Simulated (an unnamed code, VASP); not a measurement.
**InAs in two plane-wave programs**

One calculation is typed for both programs; each brings its own data sets and cutoff. How far apart do they land? The cell is a member of a volume series, scaled by 0.985 from a relaxed one, so a pressure remains.

Program: the unnamed code. Level of theory: plane waves, with VASP 6.6.1 beside it; single point at r2SCAN and single point at r2SCAN with rVV10. Results are calculated unless marked as measured.

## (1) Set-up

Symmetry: F-43m, No. 216, cubic system. The conventional cell has a = 6.079 Å, b = 6.079 Å, c = 6.079 Å, α = 90.00°, β = 90.00°, γ = 90.00°. Nearest to In lie 4 As at 2.63 Å. As has 4 In at 2.63 Å nearest. Farther neighbours are not listed.

## (2) the unnamed code: single point, r2SCAN, volume scaled by 0.985

The unnamed code runs on its default PAW (the set named soft_2) files.

With cell and atoms fixed, the geometry can't cause a difference; cores, projectors, grids and the points listed under the comparison can.

The input, input.yaml:

```yaml
crystal:
  lattice:
    - [0.0, 3.03944203, 3.03944203]
    - [3.03944203, 0.0, 3.03944203]
    - [3.03944203, 3.03944203, 0.0]
  atoms:
    - { symbol: In, position: [0.0, 0.0, 0.0] }
    - { symbol: As, position: [0.75, 0.75, 0.75] }
hamiltonian:
  xc: r2scan
  pseudopotentials: { kind: paw }
kpoints:
  mp_grid: { grid: [10, 10, 10] }
scf:
  occupations: { method: gaussian, width: 0.05 }
  n_extra_bands: 4
output:
  forces: true
  stress: true
  eigenvalues: true
  write_density: true
  write_potential: true
  elf: true
  volumetric_format: npy
```

Command:

```sh
$ dft run input.yaml --threads 2 --pin off --max-ram 4608MiB --backend cpu --events-out ev --progress --plain --runs-dir out
```

Numbers of over 12 decimals in the logs are rounded to 6 here.

Log:

```text
scf.n_extra_bands = 4 over 14 filled bands (N_el = 28.0): the run solves 18 bands
Engine: dft, aarch64-unknown-linux-gnu
Pseudopotentials: kind: paw
Pseudopotential: In, paw, valence charge 13, recommended cutoff 500 eV (meta_gga), In.paw
Pseudopotential: As, paw, valence charge 15, recommended cutoff 500 eV (meta_gga), As.paw
Functional definition: r2SCAN
  parameter k0 = 0.174
  parameter k1 = 0.065
  parameter a1 = 4.9479
  exchange = r2scan_x(k0 = k0, k1 = k1, a1 = a1)
  correlation = r2scan_c
Crystal: 2 atoms, lattice volume = 56.158 Å³
Basis set: ecut = 500 eV, 1411 PW (Γ), exchange–correlation on 128×128×128 points (64 copies of the dense FFT grid, shifted against one another)
Bands: 18, of which v1, the nominal top of the filled ones, is band 14 counted from 1 (13 counted from 0)
Symmetry: 24 space group operations
Space group: F-43m (ITA 216), of the structure as read, at distance tolerance 3.8e-5 Å
k-points: 47 of 1000 (time reversal used)
Non-local potential: In, projectors of the file, l = 0: 2, l = 1: 2, l = 2: 2, l = 3: 2
Non-local potential: As, projectors of the file, l = 0: 2, l = 1: 2, l = 2: 3, l = 3: 1
PAW form: soft (Blöchl's): semilocal exchange-correlation on the pseudo side does not see the compensation charge
PAW frozen core: In, regenerated for the run's functional (the file was generated under x = pbe(κ = 0.804, μ = 0.219515), c = pbe(β = 0.066725))
PAW frozen core: As, regenerated for the run's functional (the file was generated under x = pbe(κ = 0.804, μ = 0.219515), c = pbe(β = 0.066725))
PAW one-centre angular grid: In, 590 points (default); XC on 289 of its mesh's 2783 points in the sphere
PAW one-centre angular grid: As, 590 points (default); XC on 160 Gauss nodes
Initial density: superposition of atomic densities (neutral atoms: chi_scale 0, normalization atom), corrected by the library's trained network
Initial wavefunctions: pseudopotential atomic-orbital guess
Functional: x = r2scan, c = r2scan; τ floored in thin density (d = 2e-4 eV/Å³)
SCF iter   1: F=—  HF=-10477.169570 eV  |F-HF|=—  |Δ(HF+E_count)|=         —  Δρ=5.97e-3  dr2=1.14e-2  dr2_τ=7.95e-3  ethr=1.77e-3  ⟨swp⟩=6.0  Hψ=4246  notcnv=0
preconditioner: auto → none  [insulator: Δε(μ)=0.119 eV  Ē_g=15.467 eV  σ=0.050 eV  W_gap=0.90  n_scr=14 (ndim 8)  ℏωp=21.0 eV  f_vac=0.109  D(μ)=0.02/eV (n_scr^D=0)  ε∞_Penn≈2.8]
SCF iter   2: F=—  HF=-10477.176246 eV  |F-HF|=—  |Δ(HF+E_count)|=   6.68e-3  Δρ=1.69e-3  dr2=1.25e-3  dr2_τ=6.77e-5  ethr=4.05e-5  ⟨swp⟩=2.0  Hψ=2068  notcnv=0
SCF iter   3: F=—  HF=-10477.176550 eV  |F-HF|=—  |Δ(HF+E_count)|=   3.03e-4  Δρ=7.21e-4  dr2=1.77e-4  dr2_τ=3.79e-6  ethr=4.47e-6  ⟨swp⟩=1.3  Hψ=918  notcnv=0
SCF iter   4: F=—  HF=-10477.176612 eV  |F-HF|=—  |Δ(HF+E_count)|=   6.20e-5  Δρ=6.75e-5  dr2=1.36e-6  dr2_τ=3.50e-8  ethr=6.31e-7  ⟨swp⟩=2.3  Hψ=1094  notcnv=0
SCF iter   5: F=—  HF=-10477.176615 eV  |F-HF|=—  |Δ(HF+E_count)|=   2.99e-6  Δρ=1.92e-5  dr2=4.75e-7  dr2_τ=4.46e-9  ethr=4.84e-9  ⟨swp⟩=2.3  Hψ=1330  notcnv=0
SCF iter   6: F=-10477.176615 eV  HF=-10477.176615 eV  |F-HF|=8.79e-10  |Δ(HF+E_count)|=   1.76e-7  Δρ=4.57e-6  dr2=1.75e-8  dr2_τ=4.21e-10  ethr=3.57e-10  ⟨swp⟩=6.6  Hψ=5387  notcnv=0
SCF 1 converged in 6 iterations: F = -10477.176615 eV  dr2 = 1.75e-8
  greatest PAW one-centre occupation: 0.999 electrons in one spin orbital (limit 2), on the As atom at site 1 (counted from 0), in its partial waves of l = 2
SCF converged after 6 iterations
Free energy (F): -10477.176615 eV
Harris-Foulkes:  -10477.176615 eV  (|F-HF|=8.79e-10)
Internal energy: -10477.176608 eV  (E = F + TS)
E sigma→0 (E₀):  -10477.176611 eV
Entropy (-TS):   -0.000007 eV (-0.003 meV/atom)
Fermi energy:    7.492773 eV
--- Per-component energies (eV) ---
  E_band       = -335.494918
  E_kinetic    = 346.402663
  E_local      = -3299.560460  (includes V_loc(G=0)·N_el)
  E_nonlocal   = -302.017191
  E_hartree    = 1596.447856
  E_xc         = -274.906915
  E_vxc        = -190.721443  (∫ρ·V_xc dr)
  E_paw        = -6033.083879  (= ΣΔE_a)
  E_vpaw       = -94.253602  (= ΣTr[D̂ρ^β])
  E_aug_tail   = 0.000000  (compensation charges beyond the density's cutoff)
  E_vtau       = 11.761132  (kinetic-family band-sum trace: ∫τ·v_τ [+ j·A + Jᵃ·Aᵃ] dr)
  E_ewald      = -2509.966819
  E_core_change = -0.491862  (= ΣΔE_core)
  E_smearing   = -0.000007  (= −TS)
  E_closure    = -0.000000  (closes the sum)
  Σ components = -10477.176615   (vs F -10477.176615, Δ=0.00e0)
--- Forces (eV/Å), atoms counted from 1 ---
  atom   1  In    -0.00000000     0.00000000     0.00000000
  atom   2  As     0.00000000    -0.00000000    -0.00000000
  max |Σ_I F_I| component: 2.06e-16 eV/Å
--- Stress (GPa, compression-positive) ---
        0.878112      -0.000000      -0.000000
        0.000000       0.878112       0.000000
        0.000000       0.000000       0.878112
  P = ⅓ Tr σ = 0.8781 GPa (8.781 kbar)
--- Band table (eV; the first three rows and the last of 47) ---
  k-point 0: bands = [... 10 lower, -4.7876, 7.4037, 7.4037, 7.4037, 7.5673, 11.6767, 11.6767, 11.6767]
  k-point 1: bands = [... 10 lower, -4.6810, 5.9998, 7.2772, 7.2772, 8.6121, 11.7384, 11.8673, 11.8673]
  k-point 2: bands = [... 10 lower, -4.3791, 4.4602, 6.9898, 6.9898, 9.0007, 12.2514, 12.2514, 12.3823]
  k-point 46: bands = [... 10 lower, -2.7030, 1.6764, 4.4938, 4.5844, 11.3633, 11.5805, 13.5816, 14.3167]
```

It took 7.5 s on 2 threads of Arm Neoverse V1, shared host; peak memory 0.51 GiB.

The run ends at a pressure of 0.88 GPa.

## (3) VASP: single point, r2SCAN, volume scaled by 0.985

The same cell, functional, mesh and smearing now go to VASP, with its own data sets and cutoff.

Lines of VASP's logs that name or quote its potential files are left out.

The input asks for a relaxation, which ended at its first step since no free force or stress exceeded the threshold; so it serves as a single point.

The input, INCAR:

```
SYSTEM = InAs
PREC = Accurate
ENCUT = 450
EDIFF = 1E-06
NELM = 100
ISMEAR = 0
SIGMA = 0.05
LREAL = .FALSE.
ALGO = Normal
METAGGA = R2SCAN
LASPH = .TRUE.
NBANDS = 15
LORBIT = 11
LWAVE = .FALSE.
LCHARG = .FALSE.
KPAR = 8
IBRION = 2
NSW = 30
ISIF = 4
EDIFFG = -0.01
```

The input, POSCAR:

```
InAs
1.0
    0.0000000000      3.0394420346      3.0394420346
    3.0394420346      0.0000000000      3.0394420346
    3.0394420346      3.0394420346      0.0000000000
In As
1 1
Direct
    0.0000000000      0.0000000000      0.0000000000
    0.7500000000      0.7500000000      0.7500000000
```

The input, KPOINTS:

```
Automatic mesh
0
Gamma
10 10 10
0 0 0
```

Potentials, in the order of the species: In_d and As (PBE family, release 64).

Command:

```sh
$ mpirun -np 8 vasp_std
```

Log:

```text
[banner, memory and clock lines left out]
running    8 mpi-ranks, on    1 nodes
 distrk:  each k-point on    1 cores,    8 groups
 distr:  one band on    1 cores,    1 groups

 POSCAR found type information on POSCAR InAs
 POSCAR found :  2 types and       2 ions
|                                                                             |
|           W    W    AA    RRRRR   N    N  II  N    N   GGGG   !!!           |
|           W    W   A  A   R    R  NN   N  II  NN   N  G    G  !!!           |
|           W    W  A    A  R    R  N N  N  II  N N  N  G       !!!           |
|           W WW W  AAAAAA  RRRRR   N  N N  II  N  N N  G  GGG   !            |
|           WW  WW  A    A  R   R   N   NN  II  N   NN  G    G                |
|           W    W  A    A  R    R  N    N  II  N    N   GGGG   !!!           |
|                                                                             |
|     For optimal performance we recommend to set                             |
|       NCORE = 2 up to number-of-cores-per-socket                            |
|     NCORE specifies how many cores store one orbital (NPAR=cpu/NCORE).      |
|     This setting can greatly improve the performance of VASP for DFT.       |
|     The default, NCORE=1 might be grossly inefficient on modern             |
|     multi-core architectures or massively parallel machines. Do your        |
|     Unfortunately you need to use the default for GW and RPA                |
|     calculations (for HF NCORE is supported but not extensively tested      |
|     yet).                                                                   |
|                                                                             |

|                                                                             |
|               ----> ADVICE to this user running VASP <----                  |
|                                                                             |
|     You enforced a specific xc type in the INCAR file but a different       |
|     [... a line on the potential file left out ...]
|     I HOPE YOU KNOW WHAT YOU ARE DOING!                                     |
|                                                                             |

 LDA part: xc-table for (None), standard interpolation
 POSCAR, INCAR and KPOINTS ok, starting setup
 FFT: planning ... GRIDC
 FFT: planning ... GRID_SOFT
 FFT: planning ... GRID
 WAVECAR not read
 entering main loop
       N       E                     dE             d eps       ncg     rms          rms(c)
DAV:   1     0.796548489933E+02    0.79655E+02   -0.78505E+03  1417   0.120E+03
DAV:   2    -0.335119638163E+02   -0.11317E+03   -0.10873E+03  1508   0.297E+02
DAV:   3    -0.412416515759E+02   -0.77297E+01   -0.76889E+01  1802   0.814E+01
DAV:   4    -0.414454352341E+02   -0.20378E+00   -0.20371E+00  1749   0.145E+01
DAV:   5    -0.414541029285E+02   -0.86677E-02   -0.86675E-02  2145   0.239E+00    0.606E+00
DAV:   6    -0.380667990772E+02    0.33873E+01   -0.15486E+00  1746   0.284E+01    0.297E+00
DAV:   7    -0.380492977966E+02    0.17501E-01   -0.22237E-01  1613   0.374E+00    0.179E+00
DAV:   8    -0.380569138778E+02   -0.76161E-02   -0.18846E-02  1830   0.123E+00    0.702E-01
DAV:   9    -0.380581696342E+02   -0.12558E-02   -0.17471E-03  1840   0.354E-01    0.177E-01
DAV:  10    -0.380582035576E+02   -0.33923E-04   -0.21790E-04  1915   0.144E-01    0.159E-01
DAV:  11    -0.380582471559E+02   -0.43598E-04   -0.66008E-05  1648   0.114E-01    0.389E-02
DAV:  12    -0.380582285311E+02    0.18625E-04   -0.34190E-05  1753   0.538E-02    0.392E-02
DAV:  13    -0.380582282805E+02    0.25057E-06   -0.61809E-06  1817   0.136E-02
   1 F= -.38058228E+02 E0= -.38058225E+02  d E =-.380582E+02
 curvature:   0.00 expect dE= 0.000E+00 dE for cont linesearch  0.000E+00
 trial: gam= 0.00000 g(F)=  0.117E-44 g(S)=  0.828E-33 ort = 0.000E+00 (trialstep = 0.100E+01)
 search vector abs. value=  0.100E-09
 reached required accuracy - stopping structural energy minimisation
```

From OUTCAR (step 3):

```text
ion  position               nearest neighbor table
   1  0.000  0.000  0.000-   2 2.63   2 2.63   2 2.63   2 2.63
   2  0.750  0.750  0.750-   1 2.63   1 2.63   1 2.63   1 2.63

  LATTYP: Found a face centered cubic cell.
 ALAT       =     6.0788840692

 Subroutine GETGRP returns: Found 24 space group operations
 (whereof 24 operations were pure point group operations)

The static configuration has the point symmetry T_d .

 Found     47 irreducible k-points:

   k-points           NKPTS =     47   k-points in BZ     NKDIM =     47   number of bands    NBANDS=     15

   dimension x,y,z NGX =    30 NGY =   30 NGZ =   30
   dimension x,y,z NGXF=    60 NGYF=   60 NGZF=   60

   ENCUT  =  450.0 eV  33.07 Ry    5.75 a.u.   7.43  7.43  7.43*2*pi/ulx,y,z

   NELECT =      18.0000    total number of electrons

 k-points in reciprocal lattice and weights: Automatic mesh
   0.00000000  0.00000000  0.00000000       0.001
   0.10000000  0.00000000  0.00000000       0.008
   0.20000000  0.00000000  0.00000000       0.008
   0.30000000  0.00000000  0.00000000       0.008
   0.40000000  0.00000000  0.00000000       0.008
   0.50000000  0.00000000  0.00000000       0.004
   0.10000000  0.10000000  0.00000000       0.006
   0.20000000  0.10000000  0.00000000       0.024
   0.30000000  0.10000000  0.00000000       0.024
[...]
-0.30000000  0.40000000  0.20000000       0.024
  -0.30000000  0.50000000  0.20000000       0.012

 average (electrostatic) potential at core
       1-102.3447       2 -54.2938

 E-fermi :   4.2016

 k-point     1 :       0.0000    0.0000    0.0000
  band No.  band energies     occupation
    ...
      5     -10.5654      2.00000
      6      -8.0835      2.00000
      7       4.1130      1.98782
      8       4.1130      1.98782
      9       4.1130      1.98782
     10       4.2755      0.03653
     11       8.3784      0.00000
     12       8.3784      0.00000
     13       8.3784      0.00000
     14      12.1255      0.00000
    ...

 k-point     2 :       0.1000    0.0000    0.0000
  band No.  band energies     occupation
    ...
      5     -10.5655      2.00000
      6      -7.9766      2.00000
      7       2.7077      2.00000
      8       3.9863      2.00000
      9       3.9863      2.00000
     10       5.3212      0.00000
     11       8.4403      0.00000
     12       8.5689      0.00000
     13       8.5689      0.00000
     14      12.7259      0.00000
    ...

 k-point     3 :       0.2000    0.0000    0.0000
  band No.  band energies     occupation
    ...
      5     -10.5650      2.00000
      6      -7.6739      2.00000
      7       1.1669      2.00000
      8       3.6984      2.00000
      9       3.6984      2.00000
     10       5.7088      0.00000
     11       8.9528      0.00000
     12       8.9529      0.00000
     13       9.0855      0.00000
     14      13.0977      0.00000
    ...

  Total        0.3307427      0.3307427      0.3307427     -0.0000000      0.0000000      0.0000000
  in kB        9.4360282      9.4360282      9.4360282     -0.0000000      0.0000000      0.0000000
  external PRESSURE =       9.4360282 kB  Pullay stress =       0.0000000 kB

  energy-cutoff  :      450.00
  volume of cell :       56.16
      direct lattice vectors                 reciprocal lattice vectors
     0.000000000  3.039442035  3.039442035    -0.164503877  0.164503877  0.164503877
     3.039442035  0.000000000  3.039442035     0.164503877 -0.164503877  0.164503877
     3.039442035  3.039442035  0.000000000     0.164503877  0.164503877 -0.164503877

 POSITION                                       TOTAL-FORCE (eV/Angst)
 -----------------------------------------------------------------------------------
      0.00000      0.00000      0.00000        -0.000000     -0.000000     -0.000000
      4.55916      4.55916      4.55916         0.000000      0.000000      0.000000
 -----------------------------------------------------------------------------------
    total drift:                               -0.000002     -0.000002     -0.000002

  FREE ENERGIE OF THE ION-ELECTRON SYSTEM (eV)
  ---------------------------------------------------
  free  energy   TOTEN  =       -38.0582282805 eV

  energy  without entropy=      -38.0582214569  energy(sigma->0) =      -38.05822487

 reached required accuracy - stopping structural energy minimisation

 total charge
# of ion       s       p       d       tot
------------------------------------------
    1        0.834   0.748   9.889  11.472
    2        1.213   1.608   0.022   2.843
--------------------------------------------------
tot          2.047   2.357   9.911  14.315

[... 3 further parts left out ...]
```

CONTCAR:

```
InAs
   1.00000000000000
     0.0000000000000000    3.0394420346000000    3.0394420346000000
     3.0394420346000000    0.0000000000000000    3.0394420346000000
     3.0394420346000000    3.0394420346000000    0.0000000000000000
  In              As
     1     1
Direct
     0.0000000000000000    0.0000000000000000    0.0000000000000000
     0.7500000000000000    0.7500000000000000    0.7500000000000000
```

## (4) Comparison

Known differences besides the potentials themselves: VASP keeps PBE cores, the unnamed code makes them for the functional; the data sets hold 28 valence electrons in the unnamed code (default PAW (the set named soft_2) files) and 18 in VASP; the cutoff is 500 eV in the unnamed code and 450 eV in VASP. Total energies have different zeros and are not compared.

Both answers:

| quantity | unnamed code | VASP | difference |
| --- | --- | --- | --- |
| pressure (GPa) | 0.88 | 0.94 | -0.07 |
| gap on the k mesh (eV) | 0.164 | 0.163 | +0.001 |

A gap on the mesh is an upper bound, since the band edges may lie between its points. The unnamed code's pressure holds a Pulay correction of 0.01 GPa; VASP's holds none.

## (5) Further runs

Further runs change the set-up of one program: the unnamed code's method, potentials or start, or VASP's data sets, cutoff or form of LDA. The table gives the unnamed code less VASP for each quantity, since a change that brings one quantity closer may part another.

| run | pressure (GPa) | gap on the k mesh (eV) |
| --- | --- | --- |
| as above | -0.065 | 0.0011 |
| unnamed code's all-electron LAPW method | -0.060 | 0.0055 |

The further unnamed-code run took 24 s on 2 threads of Arm Neoverse V1, shared host.

## (6) VASP: single point, r2SCAN, volume scaled by 1.015

A single point gives forces, pressure and levels at one fixed geometry, so differences don't come from the geometry; what else differs is listed under the comparison. The cell compared in this pair holds 57.87 Å³, against 56.16 Å³ for the pair before.

The input asks for a relaxation, which ended at its first step since no free force or stress exceeded the threshold; so it serves as a single point.

INCAR is that of step 3.

The input, POSCAR:

```
InAs
1.0
    0.0000000000      3.0699912377      3.0699912377
    3.0699912377      0.0000000000      3.0699912377
    3.0699912377      3.0699912377      0.0000000000
In As
1 1
Direct
    0.0000000000      0.0000000000      0.0000000000
    0.7500000000      0.7500000000      0.7500000000
```

KPOINTS is that of step 3.

Command:

```sh
$ mpirun -np 8 vasp_std
```

Log:

```text
[banner, memory and clock lines left out]
running    8 mpi-ranks, on    1 nodes
[...]
[... a notice as in an earlier step ...]

 [... a notice as in an earlier step ...]

 LDA part: xc-table for (None), standard interpolation
 POSCAR, INCAR and KPOINTS ok, starting setup
[...]
entering main loop
       N       E                     dE             d eps       ncg     rms          rms(c)
DAV:   1     0.776154787198E+02    0.77615E+02   -0.79190E+03  1417   0.118E+03
DAV:   2    -0.338172472013E+02   -0.11143E+03   -0.10777E+03  1522   0.294E+02
DAV:   3    -0.412528653944E+02   -0.74356E+01   -0.74013E+01  1837   0.788E+01
DAV:   4    -0.414561389357E+02   -0.20327E+00   -0.20323E+00  1774   0.145E+01
[...]
DAV:  11    -0.380586057859E+02   -0.30192E-04   -0.10134E-04  1718   0.167E-01    0.353E-02
DAV:  12    -0.380585993225E+02    0.64634E-05   -0.17841E-05  1855   0.341E-02    0.436E-02
DAV:  13    -0.380585997329E+02   -0.41040E-06   -0.52979E-06  1802   0.286E-02
   1 F= -.38058600E+02 E0= -.38058555E+02  d E =-.380586E+02
[...]
reached required accuracy - stopping structural energy minimisation
```

From OUTCAR (step 6):

```text
  Total       -0.2911287     -0.2911287     -0.2911287      0.0000000      0.0000000      0.0000000
  in kB       -8.0603568     -8.0603568     -8.0603568      0.0000000      0.0000000      0.0000000
  external PRESSURE =      -8.0603568 kB  Pullay stress =       0.0000000 kB

 POSITION                                       TOTAL-FORCE (eV/Angst)
 -----------------------------------------------------------------------------------
      0.00000      0.00000      0.00000        -0.000000     -0.000000      0.000000
      4.60499      4.60499      4.60499         0.000000      0.000000     -0.000000
 -----------------------------------------------------------------------------------
    total drift:                               -0.000006     -0.000006     -0.000006

  FREE ENERGIE OF THE ION-ELECTRON SYSTEM (eV)
  ---------------------------------------------------
  free  energy   TOTEN  =       -38.0585997329 eV

  energy  without entropy=      -38.0585097971  energy(sigma->0) =      -38.05855477

[... 2 parts as in an earlier step ...]

[... 2 further parts left out ...]
[key lines of the parts left out:]
E-fermi :   3.8411
```

(Part 1 of 2 ends here.)

[Lines on the potential files, build, host, timing and source positions are cut from VASP's logs without a mark.]

[Logs are printed without paths, hosts, clocks, repeated set-up lines and the standing remarks that a program may print on its own settings, such as how far it seeks lower states.]

[Hosts, paths, dates, database ids (printed as entryN), source tags and the programs' standing remarks are cut or masked in the printed files.]
